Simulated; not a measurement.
holmium atom (Ho), quartet (core potentials on Ho). Base run: PBE/def2-SVP.

Geometry (Å):
```xyz
1

Ho     0.0000     0.0000     0.0000
```
Charge 0, spin multiplicity 4.
Orbitals are unrestricted.
All else is at the program's defaults.
Base energy -948.43162 Eh.

Variants of this job, named by their change:

```
change                                                            ΔE vs base (mEh)        outcome
----------------------------------------------------------------  ----------------  -------------
base                                                                         0.000      converged
fitting.mean_field = cc-pVTZ-JKFIT                                               -  input refused
nuclear_model = gaussian                                                     0.000      converged
point_charge = charge:-1.0 position_ang:0.2447, -1.8305, -2.3642           -53.978      converged
lower_state_search = light                                                   0.000      converged
lower_state_search = full                                                    0.000      converged
forces = on                                                                  0.000      converged
final_grid = 4, 8, 17                                                       -0.148      converged
point_charge = charge:0.5 position_ang:2.3407, 0.0271, -1.8763             -13.062      converged
fitting.mean_field = def2-universal-JKFIT                                   -0.004      converged
final_grid = 6, 12, 29                                                      -0.001      converged
```

- fitting.mean_field = cc-pVTZ-JKFIT: ended with `Error: cc-pvtz-jkfit.bse: the basis set cc-pVTZ-JKFIT has no functions for Ho`
